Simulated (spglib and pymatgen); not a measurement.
**CaNb2O6 in Pbcn**

Space group Pbcn (No. 60); a = 15.081 Å, b = 5.820 Å, c = 5.258 Å, α = β = γ = 90.00°

| atom | site | symmetry | x | y | z |
|---|---|---|---|---|---|
| Ca | 4c | .2. | 0.0000 | 0.2211 | 0.7500 |
| Nb | 8d | 1 | 0.1649 | 0.3136 | 0.2994 |
| O | 8d | 1 | 0.2575 | 0.1382 | 0.1246 |
| O | 8d | 1 | 0.0989 | 0.4301 | 0.0076 |
| O | 8d | 1 | 0.0878 | 0.0961 | 0.4058 |

Task: How many optical modes are there at Γ, of which symmetry, and which show in IR and Raman spectra?

Result: Point group mmm, 36 atoms in the primitive cell, 108 modes. Γ = 13Ag + 14B1g + 13B2g + 14B3g + 13Au + 14B1u + 13B2u + 14B3u. Acoustic: B1u + B2u + B3u. IR active: 13B1u + 12B2u + 13B3u. Raman active: 13Ag + 14B1g + 13B2g + 14B3g. Silent: 13Au. (Labels as in phonopy's character tables, standard setting.)

The structure is the DFT-relaxed one (GGA, GGA+U or r2SCAN) of Materials Project entry mp-17101. Analysis: spglib and pymatgen, 0.01 Å.
